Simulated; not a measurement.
Job for the program: U-CCSD(T)/cc-pV(Q+d)Z on AlF (SMILES [F][Al]), 2S+1 = 1, a spin state set in the input, which need not be the lowest. Files ending in .json are basis or fitting sets from the Basis Set Exchange.

Input for the program:
```yaml
crystal:
  periodic: [false, false, false]
  atoms:
    - {symbol: F, position_ang: [-0.00000000, -0.00000000, -0.98777029]}
    - {symbol: Al, position_ang: [0.00000000, 0.00000000, 0.68384097]}
basis:
  gaussian:
    orbitals: cc-pV_Q+d_Z.json
correlation: {method: ccsd_t, electrons: outside_noble_gas}
scf: {omitted_lower_state_checks: [cluster_reference]}
magnetization: {spin_polarized: true, initial_magnetization: 0}
```

Output:

```
WARN dft: RAYON_NUM_THREADS=2 ignored (pool sized by the plan → 2); use --threads N
Functional definition: HF
these checks for a lower state are left out or cut short: cluster_reference
integrals: 0.29 GiB planned
754 factors; integrals over basis functions are off by at most 8.7e-4 eV
mean field: 0.31 GiB planned
mean field evaluation 1: about -9290.2574 eV, gradient 2.3e1 eV
mean field evaluation 2: about -9290.2840 eV, gradient 2.3e1 eV
mean field evaluation 4: about -9292.2572 eV, gradient 1.2e0 eV
mean field evaluation 8: about -9292.2775 eV, gradient 2.2e-3 eV
mean field evaluation 16: about -9292.2375 eV, gradient 4.5e-1 eV
mean field evaluation 32: about -9292.2370 eV, gradient 4.6e-1 eV
mean field -9292.27751855 eV, -341.4849002749 hartree, gradient 1.6e-6 eV, S^2 0.000000; 4 other end points of the search recorded, 0 dependent functions left out
6 core orbitals not correlated
reference -9292.27751855 eV, -341.4849002749 hartree; 5, 5 occupied and 108, 108 virtual orbitals, 754 factors
second order -9.22157937 eV of doubles, -0.00000000 eV of singles
coupled cluster: 0.70 GiB planned
cycle   1  -9.08159463 eV  change    1.4e-1 eV  update   8.2e-2
cycle   2  -9.31952693 eV  change   -2.4e-1 eV  update   3.2e-2
cycle   3  -9.40463369 eV  change   -8.5e-2 eV  update   1.8e-2
cycle   4  -9.39212785 eV  change    1.3e-2 eV  update   3.4e-3
cycle   5  -9.39029894 eV  change    1.8e-3 eV  update   1.2e-3
cycle   6  -9.39110434 eV  change   -8.1e-4 eV  update   3.8e-4
cycle   7  -9.39109345 eV  change    1.1e-5 eV  update   1.3e-4
cycle   8  -9.39103619 eV  change    5.7e-5 eV  update   3.6e-5
cycle   9  -9.39103466 eV  change    1.5e-6 eV  update   1.2e-5
perturbative correction -0.30116101 eV, -0.0110674630 hartree
Total energy: -9301.96971422 eV, -341.8410818962 hartree
Checks for a lower state left out: cluster_reference
```

The calculation finished and met its thresholds.

Cost: very roughly 8 core-seconds.
